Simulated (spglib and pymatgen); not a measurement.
## Re(TeCl₂)₂: a form to analyse

Space group I-4 (No. 82); a = b = 11.2030 Å, c = 14.2914 Å, α = β = γ = 90.00°

```json
[
 {"atom": "Re", "site": "8g", "symmetry": "1", "x": "0.1181", "y": "0.0433", "z": "0.4276"},
 {"atom": "Te", "site": "8g", "symmetry": "1", "x": "0.1831", "y": "0.0669", "z": "0.6031"},
 {"atom": "Te", "site": "8g", "symmetry": "1", "x": "0.2730", "y": "0.2224", "z": "0.3735"},
 {"atom": "Cl", "site": "8g", "symmetry": "1", "x": "0.4851", "y": "0.1668", "z": "0.0924"},
 {"atom": "Cl", "site": "8g", "symmetry": "1", "x": "0.1446", "y": "0.0695", "z": "0.2540"},
 {"atom": "Cl", "site": "8g", "symmetry": "1", "x": "0.1594", "y": "0.4004", "z": "0.3388"},
 {"atom": "Cl", "site": "8g", "symmetry": "1", "x": "0.1338", "y": "0.1965", "z": "0.0098"}
]
```

Q: List the strongest reflections for neutron radiation (λ = 1.5401 Å).

A: Simulated powder pattern, neutron, λ = 1.5401 Å (kinematic, ideal powder, no thermal factors, coherent scattering alone; the 30 strongest lines at most, above 1 %, up to 2θ = 90°):

```
2θ (°)  I/Imax (%)                hkl
------  ----------  -----------------
10.02           61              (101)
11.16           26              (110)
16.69           29              (112)
20.12           31              (202)
24.61           55              (301)
25.78           31        (213)+(123)
27.35           24              (114)
28.08           44        (312)+(132)
29.38          100        (231)+(321)
32.29           42              (105)
35.65           31        (314)+(134)
36.14           38        (215)+(125)
36.23           28              (332)
40.72           64        (341)+(431)
41.03           23        (150)+(510)
44.64           62        (503)+(433)
45.09           29              (107)
45.86           25        (316)+(136)
46.04           41        (415)+(145)
51.54           39        (620)+(260)
52.99           90        (246)+(426)
53.27           22        (163)+(613)
55.32           27        (631)+(361)
55.92           21        (543)+(453)
74.66           21        (284)+(824)
76.08           27        (815)+(475)
77.74           22           (3 0 11)
78.99           25        (921)+(671)
79.95           21  (3 2 11)+(2 3 11)
81.69           45        (293)+(673)
```

Structure: Materials Project mp-1193652, relaxed with DFT. By spglib and pymatgen, symprec 0.01 Å.
